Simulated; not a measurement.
# A ZnSe/MgS heterostructure: alignment and tunnelling

Aim: the band alignment of ZnSe/MgS and what a thin layer of the second crystal passes. The lead is ZnSe zinc blende(001) and the layer set into it MgS zinc blende(001), on a common net of side 4.059 Å (+0.0 % and +0.7 % against typed lattice constants near PBE's). Layer spacings come from each crystal relaxed along the normal on that net, and the joins take bond lengths estimated from both crystals. The first steps treat the bulk crystals alone. LDA has lattice constants of its own, so the true strain differs.

Program: an electronic-structure code. Level of theory: LDA DFT, plane waves, PAW files, in the first sound run; inputs show where later runs differ. Results are calculated unless marked as measured.

This is a report of a sequence of runs, with most program output left out.

**1. Starting point**

It takes space group F-43m (No. 216, cubic). The conventional cell has a = 5.740 Å, b = 5.740 Å, c = 5.740 Å, α = 90.00°, β = 90.00°, γ = 90.00°. Nearest to Zn lie 4 Se at 2.49 Å. Nearest to Se lie 4 Zn at 2.49 Å. Farther neighbours and most contacts between anions are not listed.

**2. Relaxing along the normal, strain 0.0001, crystal ZnSe zinc blende(001)**

The crystal is held to the common net and relaxed along the normal.

Contents of input.yaml:

```yaml
crystal:
  lattice:
    - [4.059, 0.0, 0.0]
    - [0.0, 4.059, 0.0]
    - [0.0, 0.0, 5.7397950052]
  atoms:
    - { symbol: Zn, position: [0.0, 0.0, 0.0] }
    - { symbol: Se, position: [0.5, 0.0, 0.25] }
    - { symbol: Zn, position: [0.5, 0.5, 0.5] }
    - { symbol: Se, position: [0.0, 0.5, 0.75] }
kpoints:
  mp_grid: { grid: [6, 6, 4] }
scf:
  occupations: { method: fixed }
  max_iter: 120
hamiltonian:
  xc: lda
output: {}
relax:
  f_tol: 0.01
  max_steps: 40
  cell: { fix: [a, b, angles] }
```

On the command line:

```
$ dft run input.yaml --threads 4 --pin off --max-ram 10240MiB --backend cpu --events-out ev --progress --plain --runs-dir out
```

Run time: 10 s. Hardware: 4 threads of Arm Neoverse V1, shared host; peak memory 0.34 GiB.

Relaxation path:

| step | energy less that of the first step (eV) | largest force component (eV/Å) | pressure (GPa) | volume (Å³) |
| --- | --- | --- | --- | --- |
| 1 | 0.0000 | 0.0000 | -5.33 | 94.57 |
| 2 | -0.1020 | 0.0000 | -2.76 | 89.96 |
| 3 | -0.1112 | 0.0000 | -1.48 | 88.03 |
| 4 | -0.1113 | 0.0000 | -1.59 | 88.18 |
| 5* | -0.1099 | 0.0000 | -1.59 | 88.18 |

Relaxation steps marked * repeat the geometry before them on a plane-wave basis chosen anew for their cell, so energy and pressure can jump there.

The run keeps the 16 symmetry operations that it works with, so distortions that break them were not tested.

| cell as run | before | after | change |
| --- | --- | --- | --- |
| a (Å) | 4.059 | 4.059 | +0.0 % |
| b (Å) | 4.059 | 4.059 | +0.0 % |
| c (Å) | 5.740 | 5.352 | -6.8 % |
| volume (Å³/atom) | 23.64 | 22.05 | -6.8 % |

The relaxed structure:

```xyz
4
Lattice="4.0590 0.0000 0.0000 0.0000 4.0590 0.0000 0.0000 0.0000 5.3523" Properties=species:S:1:pos:R:3 pbc="T T T"
Zn    0.0000    0.0000    0.0000
Se    2.0295    0.0000    1.3381
Zn    2.0295    2.0295    2.6762
Se    0.0000    2.0295    4.0142
```

Numbers from this step:

```
free energy  : -17261.6569 eV
Fermi energy : 7.044 eV
pressure     : -1.591 GPa
```

The cell shrank by 6.8 % in volume.

**3. Band edges, strain 0.0001, crystal ZnSe zinc blende(001)**

The band edges of this cell are searched, off the mesh as well.

input.yaml: that of step 2 with these lines changed.

```diff
@@ -4,3 +4,3 @@
     - [0.0, 4.059, 0.0]
-    - [0.0, 0.0, 5.7397950052]
+    - [0.0, 0.0, 5.3523006832]
   atoms:
@@ -12,2 +12,3 @@
   mp_grid: { grid: [6, 6, 4] }
+  band_path: { path: [VBM, CBM], npoints: 24 }
 scf:
@@ -17,6 +18,7 @@
   xc: lda
-output: {}
-relax:
-  f_tol: 0.01
-  max_steps: 40
-  cell: { fix: [a, b, angles] }
+output:
+  eigenvalues: true
+checkpoint:
+  write: ZnSe.run
+  compress: false
+  write_wavefunctions: false
```

It took 9.1 s on 4 threads; peak memory 0.34 GiB; 35 s of CPU time.

Numbers from this step:

* gap on the k-mesh: 0.9919 eV
* gap on path: 0.9919 eV, by band count; negative where bands overlap
* edge places on path: 0, 0 1/A along the path

Levels at VBM (eV): -6.93, -6.93, -6.91, -6.90, -6.66, -6.66, -6.55, -6.53, -6.48, -6.29, -4.82, -2.71, -2.71, -0.23, -0.23, 0.00, 0.99, 2.40, 2.73, 5.57, 5.60, 5.60.

The searched edges give 0.992 eV, as on the mesh.

**4. Relaxing along the normal, strain 0.0071, crystal MgS zinc blende(001)**

System of this step: MgS. The structure is tetragonal, space group I-4m2 (No. 119). The conventional cell has a = 4.059 Å, b = 4.059 Å, c = 5.672 Å, α = 90.00°, β = 90.00°, γ = 90.00°. Nearest to Mg lie 4 S at 2.48 Å. S has 4 Mg at 2.48 Å nearest. Farther neighbours and most contacts between anions are not listed.

Contents of input.yaml:

```yaml
crystal:
  lattice:
    - [4.059, 0.0, 0.0]
    - [0.0, 4.059, 0.0]
    - [0.0, 0.0, 5.6717950052]
  atoms:
    - { symbol: Mg, position: [0.0, 0.0, 0.0] }
    - { symbol: S, position: [0.5, 0.0, 0.25] }
    - { symbol: Mg, position: [0.5, 0.5, 0.5] }
    - { symbol: S, position: [0.0, 0.5, 0.75] }
kpoints:
  mp_grid: { grid: [6, 6, 4] }
scf:
  occupations: { method: fixed }
  max_iter: 120
hamiltonian:
  xc: lda
output: {}
relax:
  f_tol: 0.01
  max_steps: 40
  cell: { fix: [a, b, angles] }
```

Elapsed: 4.3 s, on 4 threads; peak memory 0.35 GiB; 16 s of CPU time.

Relaxation path:

| step | energy less that of the first step (eV) | largest force component (eV/Å) | pressure (GPa) | volume (Å³) |
| --- | --- | --- | --- | --- |
| 1 | 0.0000 | 0.0000 | -3.53 | 93.45 |
| 2 | -0.0439 | 0.0000 | -1.98 | 90.51 |
| 3 | -0.0535 | 0.0000 | -0.70 | 88.34 |
| 4* | -0.0533 | 0.0000 | -0.70 | 88.34 |

Relaxation steps marked * repeat the geometry before them on a plane-wave basis chosen anew for their cell, so energy and pressure can jump there.

Forces are held to the 16 operations that the run works with; a distortion that breaks them can't arise in this run.

| conventional cell, symmetrised | before | after | change |
| --- | --- | --- | --- |
| a (Å) | 4.059 | 4.059 | +0.0 % |
| b (Å) | 4.059 | 4.059 | +0.0 % |
| c (Å) | 5.672 | 5.362 | -5.5 % |
| volume (Å³/atom) | 23.36 | 22.08 | -5.5 % |

The relaxed structure:

```cif
data_structure
_symmetry_space_group_name_H-M 'P 1'
_symmetry_Int_Tables_number 1
_cell_length_a 4.0590
_cell_length_b 4.0590
_cell_length_c 5.3617
_cell_angle_alpha 90.000
_cell_angle_beta 90.000
_cell_angle_gamma 90.000
_cell_volume 88.34
loop_
_atom_site_label
_atom_site_type_symbol
_atom_site_fract_x
_atom_site_fract_y
_atom_site_fract_z
_atom_site_occupancy
Mg1 Mg 0.00000 0.00000 0.00000 1
S2 S 0.50000 0.00000 0.25000 1
Mg3 Mg 0.50000 0.50000 0.50000 1
S4 S 0.00000 0.50000 0.75000 1
```

Numbers from this step:

| Property | Result |
| --- | --- |
| free energy | -5547.9931 eV |
| Fermi energy | 3.260 eV |
| pressure | -0.7044 GPa |

**5. The bulk crystal and its band edges, strain 0.0071, crystal MgS zinc blende(001)**

The band edges of the next crystal.

input.yaml: that of step 4 with these lines changed.

```diff
@@ -4,3 +4,3 @@
     - [0.0, 4.059, 0.0]
-    - [0.0, 0.0, 5.6717950052]
+    - [0.0, 0.0, 5.3616880709]
   atoms:
@@ -12,2 +12,3 @@
   mp_grid: { grid: [6, 6, 4] }
+  band_path: { path: [VBM, CBM], npoints: 24 }
 scf:
@@ -17,6 +18,7 @@
   xc: lda
-output: {}
-relax:
-  f_tol: 0.01
-  max_steps: 40
-  cell: { fix: [a, b, angles] }
+output:
+  eigenvalues: true
+checkpoint:
+  write: MgS.run
+  compress: false
+  write_wavefunctions: false
```

Run time: 5.3 s. Hardware: 4 threads; peak memory 0.34 GiB; 20 s of CPU time.

This step gave:

```
gap on the k-mesh : 3.194 eV
gap on path       : 3.194 eV, by band count; negative where bands overlap
```

Levels at VBM (eV): -2.84, -1.41, -1.41, -0.16, -0.16, 0.00, 3.19, 3.44, 5.01, 7.70.

The searched edges give 3.19 eV, as on the mesh.

**6. Transmission through the layer, stack ZnSe 12 / MgS 2, barrier thickness 2.34 Å**

This step: LDA DFT, plane waves, PAW files; ballistic transmission by layer matching, the first crystal as both leads.

System of this step: ZnSe (12) / MgS (2). The cell holds 14 atoms: 6 Zn, 6 Se, 1 Mg and 1 S. Cell: a = 4.059 Å, b = 4.059 Å, c = 18.904 Å, α = 83.8°, β = 83.8°, γ = 90.0°. Regions: 0: ZnSe, 12 atoms (6 Zn and 6 Se); 1: MgS, 2 atoms (1 Mg and 1 S). The structure's axis is c.

The layer is set into the first crystal, whose middle serves as both leads. T(E) is solved over a window about the lead's gap, at the wavevectors (0, 0).

Contents of input.yaml:

```yaml
crystal:
  lattice:
    - [4.059, 0.0, 0.0]
    - [0.0, 4.059, 0.0]
    - [2.0295, 2.0295, 18.6847675733]
  atoms:
    - { symbol: Zn, position: [0.0, 0.0, 0.0] }
    - { symbol: Se, position: [0.4641934221, -0.0358065779, 0.0716131558] }
    - { symbol: Zn, position: [0.4283868442, 0.4283868442, 0.1432263115] }
    - { symbol: Se, position: [-0.1074197337, 0.3925802663, 0.2148394673] }
    - { symbol: Zn, position: [-0.1432263115, -0.1432263115, 0.2864526231] }
    - { symbol: Se, position: [0.3209671106, -0.1790328894, 0.3580657789] }
    - { symbol: Zn, position: [0.2851605327, 0.2851605327, 0.4296789346] }
    - { symbol: Se, position: [-0.2506460452, 0.2493539548, 0.5012920904] }
    - { symbol: Zn, position: [-0.2864526231, -0.2864526231, 0.5729052462] }
    - { symbol: Se, position: [0.177740799, -0.322259201, 0.644518402] }
    - { symbol: Zn, position: [0.1419342211, 0.1419342211, 0.7161315577] }
    - { symbol: Se, position: [-0.3938723567, 0.1061276433, 0.7877447135] }
    - { symbol: Mg, position: [-0.4374276575, -0.4374276575, 0.874855315] }
    - { symbol: S, position: [0.0267029636, -0.4732970364, 0.9465940729] }
kpoints:
  mp_grid: { grid: [6, 6, 1] }
scf:
  occupations: { method: fermi_dirac, width: 0.02585 }
  max_iter: 120
hamiltonian:
  xc: lda
output:
  eigenvalues: true
  transmission:
    leads: [[5, 7]]
    kpoints: [[0.0, 0.0]]
    e_range: [-2.0, 2.5]
    de: 0.06
  write_potential: true
  write_density: true
  volumetric_format: npy
```

Elapsed: 34 s, on 4 threads; peak memory 1.2 GiB; 2.2 min of CPU time.

Numbers from this step:

```
free energy                                     : -54558.7069 eV
Fermi energy                                    : 7.178 eV
potential step in the lower lead                : 18.6 meV
slowest decay in the lead, at its filling level : 0.0706 Å⁻¹
```

One spin. The transmission, mean over the listed wavevectors by energy, zero at the Fermi level:

energy (eV), transmission, mean over the listed wavevectors and a bar:
```
    -2.00       1.08 ###################
    -1.82       1.11 ####################
    -1.70       1.13 ####################
    -1.52       1.16 #####################
    -1.40       1.16 #####################
    -1.34       1.16 #####################
    -1.22       1.16 #####################
    -1.04       1.12 ####################
    -0.92       1.07 ###################
    -0.74       0.90 ################
    -0.62       0.62 ###########
    -0.44       0.25 ####
    -0.32       0.00 
    -0.14       0.00 
    -0.02       0.00 
     0.04       0.00 
     0.16       0.00 
     0.34       0.00 
     0.46       0.00 
     0.64       0.98 ##################
     0.70       0.98 ##################
     0.82       0.98 ##################
     0.94       0.97 #################
     1.12       0.97 #################
     1.24       0.96 #################
     1.42       0.93 #################
     1.54       0.88 ################
     1.72       0.62 ###########
     1.90       0.04 #
     2.02       1.10 ####################
     2.08       1.22 ######################
     2.20       1.01 ##################
     2.32       1.31 ########################
     2.50       1.67 ##############################
```

Lower lead, k parallel (0, 0); values up to 1.5 1/Å, a degenerate pair printed once or twice; energies at which all values exceed this have no row. The Im kz of the slowest decaying states by energy, zero at the Fermi level:

| energy (eV) | decay 1 (Å⁻¹) | decay 2 (Å⁻¹) | decay 3 (Å⁻¹) | decay 4 (Å⁻¹) |
| --- | --- | --- | --- | --- |
| -2.000 | 0.977 | 1.04 | 1.44 | 1.44 |
| -1.820 | 0.940 | 1.02 | 1.43 | 1.43 |
| -1.580 | 0.900 | 0.982 | 1.42 | 1.42 |
| -1.400 | 0.874 | 0.952 | 1.41 | 1.41 |
| -1.220 | 0.852 | 0.919 | 1.40 | 1.40 |
| -0.980 | 0.828 | 0.869 | 1.39 | 1.39 |
| -0.800 | 0.820 | 1.38 | 1.38 | - |
| -0.620 | 0.0588 | 0.0594 | 0.792 | 1.37 |
| -0.380 | 0.0243 | 0.194 | 0.194 | 0.754 |
| -0.200 | 0.0592 | 0.246 | 0.246 | 0.725 |
| -0.020 | 0.0706 | 0.284 | 0.284 | 0.695 |
| 0.220 | 0.0692 | 0.323 | 0.323 | 0.654 |
| 0.400 | 0.0554 | 0.346 | 0.346 | 0.621 |
| 0.580 | 0.00632 | 0.365 | 0.365 | 0.587 |
| 0.820 | 0.386 | 0.386 | 0.538 | 1.27 |
| 1.000 | 0.398 | 0.398 | 0.499 | 1.26 |
| 1.180 | 0.408 | 0.408 | 0.456 | 1.25 |
| 1.420 | 0.392 | 0.418 | 0.418 | 1.23 |
| 1.600 | 0.334 | 0.423 | 0.423 | 1.21 |
| 1.780 | 0.263 | 0.427 | 0.427 | 1.20 |
| 2.020 | 0.157 | 0.429 | 0.429 | 1.18 |
| 2.200 | 0.121 | 0.429 | 0.429 | 1.17 |
| 2.380 | 0.427 | 0.427 | 1.15 | 1.15 |

Lower lead, k parallel (0, 0). The Re kz of states that move upwards by energy, zero at the Fermi level:

| energy (eV) | channel 1 (Å⁻¹) | channel 2 (Å⁻¹) | channel 3 (Å⁻¹) |
| --- | --- | --- | --- |
| -2.00 | -0.569 | -0.569 | -0.320 |
| -1.88 | -0.531 | -0.531 | -0.298 |
| -1.76 | -0.494 | -0.494 | -0.277 |
| -1.64 | -0.458 | -0.458 | -0.256 |
| -1.52 | -0.421 | -0.421 | -0.236 |
| -1.40 | -0.384 | -0.384 | -0.215 |
| -1.28 | -0.346 | -0.345 | -0.194 |
| -1.16 | -0.306 | -0.306 | -0.174 |
| -1.04 | -0.263 | -0.263 | -0.153 |
| -0.92 | -0.216 | -0.216 | -0.132 |
| -0.80 | -0.160 | -0.160 | -0.110 |
| -0.68 | -0.0873 | -0.0767 | -0.0762 |
| -0.56 | -0.0618 | - | - |
| -0.44 | -0.0267 | - | - |
| -0.32 | - | - | - |
| -0.20 | - | - | - |
| -0.08 | - | - | - |
| -0.02 | - | - | - |
| 0.04 | - | - | - |
| 0.16 | - | - | - |
| 0.34 | - | - | - |
| 0.46 | - | - | - |
| 0.58 | - | - | - |
| 0.70 | 0.0520 | - | - |
| 0.82 | 0.0776 | - | - |
| 0.94 | 0.0995 | - | - |
| 1.06 | 0.120 | - | - |
| 1.18 | 0.139 | - | - |
| 1.30 | 0.158 | - | - |
| 1.42 | 0.177 | - | - |
| 1.54 | 0.195 | - | - |
| 1.66 | 0.214 | - | - |
| 1.78 | 0.232 | - | - |
| 1.90 | 0.250 | - | - |
| 2.02 | -1.04 | 0.269 | - |
| 2.14 | -0.910 | 0.287 | - |
| 2.26 | -0.835 | 0.307 | - |
| 2.38 | -1.08 | -0.777 | 0.326 |
| 2.50 | -1.01 | -0.728 | 0.346 |

At the listed wavevectors the lead's channels close after -0.44 eV and open again at +0.64 eV (grid energies). At +0.84 eV, 0.2 eV over the upper of these grid energies, the mean transmission is 0.98, and at -0.64 eV it is 0.67. In the worse lead the potential repeats within 19 meV, which the program lets pass.

**7. Transmission through the layer, stack ZnSe 12 / MgS 4, barrier thickness 5.02 Å**

System of this step: ZnSe (12) / MgS (4). The cell holds 16 atoms: 6 Zn, 6 Se, 2 Mg and 2 S. Its edges and angles: a = 4.059 Å, b = 4.059 Å, c = 21.366 Å, α = 90.0°, β = 90.0°, γ = 90.0°. Regions: 0: ZnSe, 12 atoms (6 Zn and 6 Se); 1: MgS, 4 atoms (2 Mg and 2 S). The structure's axis is c.

A thicker layer on the same net, with the same lead.

Contents of input.yaml:

```yaml
crystal:
  lattice:
    - [4.059, 0.0, 0.0]
    - [0.0, 4.059, 0.0]
    - [0.0, 0.0, 21.3656116088]
  atoms:
    - { symbol: Zn, position: [0.0, 0.0, 0.0] }
    - { symbol: Se, position: [0.5, 0.0, 0.0626275154] }
    - { symbol: Zn, position: [0.5, 0.5, 0.1252550309] }
    - { symbol: Se, position: [0.0, 0.5, 0.1878825463] }
    - { symbol: Zn, position: [0.0, 0.0, 0.2505100617] }
    - { symbol: Se, position: [0.5, 0.0, 0.3131375772] }
    - { symbol: Zn, position: [0.5, 0.5, 0.3757650926] }
    - { symbol: Se, position: [0.0, 0.5, 0.438392608] }
    - { symbol: Zn, position: [0.0, 0.0, 0.5010201235] }
    - { symbol: Se, position: [0.5, 0.0, 0.5636476389] }
    - { symbol: Zn, position: [0.5, 0.5, 0.6262751543] }
    - { symbol: Se, position: [0.0, 0.5, 0.6889026698] }
    - { symbol: Mg, position: [0.0, 0.0, 0.7650830933] }
    - { symbol: S, position: [0.5, 0.0, 0.827820451] }
    - { symbol: Mg, position: [0.5, 0.5, 0.8905578087] }
    - { symbol: S, position: [0.0, 0.5, 0.9532951664] }
kpoints:
  mp_grid: { grid: [6, 6, 1] }
scf:
  occupations: { method: fermi_dirac, width: 0.02585 }
  max_iter: 120
hamiltonian:
  xc: lda
output:
  eigenvalues: true
  transmission:
    leads: [[5, 7]]
    kpoints: [[0.0, 0.0]]
    e_range: [-2.0, 2.5]
    de: 0.06
  write_potential: true
  write_density: true
  volumetric_format: npy
  elf: true
```

Wall time 34 s (4 threads); peak memory 1.3 GiB; 2.3 min of CPU time.

Numbers from this step:

| Property | Result |
| --- | --- |
| free energy | -57332.7099 eV |
| Fermi energy | 6.938 eV |
| potential step in the lower lead | 18 meV |

One spin. Transmission, mean over the listed wavevectors against energy, zero at the Fermi level:

| energy (eV) | transmission, mean over the listed wavevectors |
| --- | --- |
| -2.000 | 0.467 |
| -1.820 | 0.438 |
| -1.580 | 0.409 |
| -1.400 | 0.391 |
| -1.220 | 0.372 |
| -0.980 | 0.337 |
| -0.800 | 0.294 |
| -0.620 | 0.216 |
| -0.380 | 0 |
| -0.200 | 0 |
| -0.020 | 0 |
| 0.220 | 0 |
| 0.400 | 0 |
| 0.580 | 0 |
| 0.820 | 0.742 |
| 1.000 | 0.767 |
| 1.120 | 0.772 |
| 1.180 | 0.771 |
| 1.420 | 0.728 |
| 1.600 | 0.443 |
| 1.780 | 0.870 |
| 1.840 | 0.885 |
| 2.020 | 0.520 |
| 2.200 | 0.534 |
| 2.380 | 1.31 |

ELF in the ca plane at fractional y = 0.000, with atoms of Zn and Se and Mg and S within 0.2 Å of it. It is the smooth field of the valence electrons, not physical close to the nuclei.

Ten even steps from '0' (0.00) to '9' (0.89), each cell a mean:
```
00122100000121000122100000101434112100001110
11245531000112111355420000000121267531001121
23688763100011224788752000000014899864100112
47887886200001258987874100000259998887300012
58853687410001378734786200000379952698510013
68841587410000378622786200000379830698510013
58875787300001368866885200000269976897400013
25888875100011236888763000000137999885100112
12467642000012212577531000000011588752000122
00123210000111001233200000100343134310001110
00121000000121000111000000101424201000001110
```
Columns run along c (16.0 Å, from fractional 0.25 to 1.00 of the cell), rows up along a (4.1 Å). Atoms in or near the plane, at fractional coordinates: Se at (0.31, 0.50), Zn at (0.50, 0.00), Se at (0.56, 0.50), Mg at (0.77, 0.00), S at (0.83, 0.50).

Electrostatic potential energy in the ca plane at fractional y = 0.000, with atoms of Zn and Se and Mg and S within 0.2 Å of it. With pseudopotentials it is smooth inside the atoms' cores, unlike the true potential.

Ten even steps from '0' (-35 eV) to '9' (11 eV), each cell a mean:
```
00389999999983001589999999986000589999999730
23689999999986324789999999997534789999999863
77877799999998878777899999998878877899999988
98645479999999997554589999999998632489999999
97567558999999996576469999999998311169999999
97567658999999985577569999999998212159999999
98556568999999996455479999999998411279999999
88755689999999888655799999999888765789999998
55788999999998556888999999998766888999999975
01489999999984102699999999986201689999999841
00379999999972001589999999985000489999999720
```
Columns run along c (16.0 Å, from fractional 0.25 to 1.00 of the cell; values clipped at the 3rd and 97th percentile), rows up along a (4.1 Å). Atoms in or near the plane, at fractional coordinates: Se at (0.31, 0.50), Zn at (0.50, 0.00), Se at (0.56, 0.50), Mg at (0.77, 0.00), S at (0.83, 0.50).

Valence density in the ca plane at fractional y = 0.000, with atoms of Zn and Se and Mg and S within 0.2 Å of it. It is the smooth field of the valence electrons, not physical close to the nuclei.

Ten steps, logarithmic in the rise over the least value, from '0' (0 e/Å³) to '9' (33 e/Å³), each cell a mean:
```
87310000000013785200000000001686200000000137
43211000000001332110000000000232110000000013
11122110000000111221100000000001122100000001
01245310000000012344210000000001233210000000
01479621000000012588421000000001322321000000
01489731000000012699521000000001321221000000
01367521000000012466310000000001232221000000
11223210000000011232110000000001222210000000
22111100000001222111000000000011111100000012
65210000000002564110000000000465100000000025
98410000000014896200000000002798300000000148
```
Columns run along c (16.0 Å, from fractional 0.25 to 1.00 of the cell), rows up along a (4.1 Å). Atoms in or near the plane, at fractional coordinates: Se at (0.31, 0.50), Zn at (0.50, 0.00), Se at (0.56, 0.50), Mg at (0.77, 0.00), S at (0.83, 0.50).

At the listed wavevectors the lead's channels close after -0.44 eV and open again at +0.64 eV (grid energies). At +0.84 eV, 0.2 eV over the upper of these grid energies, the mean transmission is 0.75, and at -0.64 eV it is 0.23. In the worse lead the potential repeats within 18 meV, which the program lets pass.

(Part 1 of 3 ends here.)

[Logs are printed without paths, hosts, clocks, repeated set-up lines and the standing remarks that a program may print on its own settings, such as how far it seeks lower states.]

[Hosts, paths, dates, database ids (printed as entryN), source tags and the programs' standing remarks are cut or masked in the printed files.]
